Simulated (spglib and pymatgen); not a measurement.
Space group Cmcm (No. 63); a = 3.707 Å, b = 13.896 Å, c = 15.126 Å, α = β = γ = 90.00°

| atom | site | symmetry | x | y | z |
|---|---|---|---|---|---|
| Ta | 4c | m2m | 0.0000 | 0.5089 | 0.2500 |
| Ni | 4a | 2/m.. | 0.0000 | 0.0000 | 0.0000 |
| Te | 8f | m.. | 0.0000 | 0.6000 | 0.0747 |
| Te | 8f | m.. | 0.0000 | 0.0978 | 0.6445 |
| Te | 4c | m2m | 0.0000 | 0.1631 | 0.2500 |

Question: Decompose the zone-centre vibrations into irreducible representations and say which are IR or Raman active.

Answer: Point group mmm, 14 atoms in the primitive cell, 42 modes. Γ = 6Ag + 4B1g + 2B2g + 6B3g + 3Au + 8B1u + 8B2u + 5B3u. Acoustic: B1u + B2u + B3u. IR active: 7B1u + 7B2u + 4B3u. Raman active: 6Ag + 4B1g + 2B2g + 6B3g. Silent: 3Au. (Labels as in phonopy's character tables, standard setting.)

The structure is the DFT-relaxed one (GGA, GGA+U or r2SCAN) of Materials Project entry mp-8998. Analysis: spglib and pymatgen, 0.01 Å.
